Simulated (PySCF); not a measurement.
Gas-phase reaction: 2 CHF + 4 CH3 → F2 + 2 C3H7 (n-propyl)

Method: PySCF energies (xtb for GFN2) plus ideal-gas RRHO corrections (1 bar). † marks an energy on the PBE0/def2-TZVP geometry and frequencies; other levels use their own. MP2 freezes the core. 6-31G* has spherical d functions here. Open shells (unrestricted): CH3 (multiplicity 2), C3H7 (n-propyl) (multiplicity 2); the rest are closed-shell singlets. GFN2 has no spin-polarisation term. B3LYP is the form with VWN-RPA correlation. No R ln 2 is added for the mirror-image form of C3H7 (n-propyl). CHF: computed as isolated molecules; such fragments, hydroxides, amides, oligomers or adducts are transient or little studied in the gas. MP2 isn't extrapolated to the basis-set limit; its ΔH°(298 K) is -720.1 kJ in def2-SVP and -704.2 kJ in def2-TZVPP. The harmonic model lacks anharmonicity and excited electronic states, which grow with temperature; levels with a mode under 35 cm⁻¹ are left out. Internal rotation in C3H7 (n-propyl) is treated as a harmonic vibration of one conformer, which makes the entropy rough. Warning, point group unlike the PBE0 one: C3H7 (n-propyl) (GFN2-xTB).

ΔH° and ΔS° at 298 K: B3LYP/6-31G* -688 kJ, -453 J/K; GFN2-xTB -1024 kJ, -430 J/K; HF/6-31G* -432 kJ, -469 J/K; MP2/def2-TZVPP† -704 kJ, -447 J/K; PBE/def2-SVP -770 kJ, -451 J/K.

With the heat capacities included, give log10 K (1 bar) at 500, 800, 1600, 1800, 2500 K from B3LYP/6-31G*, GFN2-xTB, HF/6-31G*, MP2/def2-TZVPP†, PBE/def2-SVP.


```tsv
T (K)	B3LYP/6-31G*	GFN2-xTB	HF/6-31G*	MP2/def2-TZVPP†	PBE/def2-SVP
500	48.0	84.3	20.3	50.0	56.6
800	20.8	44.0	3.1	22.3	26.3
1600	-1.4	10.8	-11.0	-0.5	1.5
1800	-3.8	7.2	-12.5	-2.9	-1.2
2500	-9.0	-0.6	-15.6	-8.2	-7.0
```
